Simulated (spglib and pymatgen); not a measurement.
# Eu$_{2}$TaAlO$_{6}$ structure problem

This cell was written in a non-standard basis with a shifted origin.

```yaml
crystal:
  lattice:
    - [5.36621, -7.31670, 3.15364]
    - [0.86283, 0.37907, -5.46538]
    - [-2.22661, 4.99437, 5.62278]
  atoms:
    - { symbol: Al, position: [0.16632, 0.66127, 0.54668] }
    - { symbol: Eu, position: [0.66632, 0.16127, 0.29668] }
    - { symbol: Eu, position: [0.66632, 0.16127, 0.79668] }
    - { symbol: O, position: [0.16632, 0.66127, 0.79129] }
    - { symbol: O, position: [0.16632, 0.66127, 0.30207] }
    - { symbol: O, position: [0.65554, 0.63971, 0.28051] }
    - { symbol: O, position: [0.16632, 0.17205, 0.30207] }
    - { symbol: O, position: [0.67710, 0.68283, 0.81285] }
    - { symbol: O, position: [0.16632, 0.15049, 0.79129] }
    - { symbol: Ta, position: [0.16632, 0.66127, 0.04668] }
```

Problem. Determine the space group and list the independent atoms.

Solution. Cubic, point group m-3m, Pearson symbol cF40; the primitive cell holds 10 atoms. Sites, in one of the equivalent choices of origin:

Space group Fm-3m (No. 225); a = 7.843 Å, b = 7.843 Å, c = 7.843 Å, α = 90.00°, β = 90.00°, γ = 90.00°

```json
[
 {"atom": "Eu", "site": "8c", "symmetry": "-43m", "x": "0.2500", "y": "0.2500", "z": "0.2500"},
 {"atom": "Ta", "site": "4b", "symmetry": "m-3m", "x": "0.5000", "y": "0.5000", "z": "0.5000"},
 {"atom": "Al", "site": "4a", "symmetry": "m-3m", "x": "0.0000", "y": "0.0000", "z": "0.0000"},
 {"atom": "O", "site": "24e", "symmetry": "4m.m", "x": "0.0000", "y": "0.0000", "z": "0.2446"}
]
```

Structure: Materials Project mp-1205947, relaxed with DFT. Worked out with spglib and pymatgen to 0.01 Å.
